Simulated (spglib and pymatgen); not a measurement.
**La$_{3}$SbO$_{3}$: one structure**

```
La3SbO3
1.0
    6.93741    -2.05893     0.00000
    6.93741     2.05893     0.00000
   -5.91751     0.00000    10.85316
La Sb O
6 2 6
Direct
  0.38106   0.38106   0.05578
  0.61894   0.61894   0.94422
  0.37242   0.37242   0.60109
  0.62758   0.62758   0.39891
  0.84618   0.84618   0.29318
  0.15382   0.15382   0.70682
  0.87785   0.87785   0.81750
  0.12215   0.12215   0.18250
  0.81067   0.81067   0.08904
  0.18933   0.18933   0.91096
  0.56453   0.56453   0.70198
  0.43547   0.43547   0.29802
  0.83897   0.83897   0.48811
  0.16103   0.16103   0.51189
```

Task: Compute the reciprocal basis b1, b2, b3 (a_i·b_j = 2π δ_ij).

Result: rows in 1/Å:
```
 0.4528  -1.5258   0.2469
 0.4528   1.5258   0.2469
 0.0000   0.0000   0.5789
```

Zone volume 0.8000 Å⁻³.

Task: How many irreducible k-points remain of a Γ-centred 11×11×4 mesh, with time reversal?

Result: 138 of 484.

Structure: Materials Project mp-1104307, relaxed with DFT. Worked out with spglib and pymatgen to 0.01 Å.
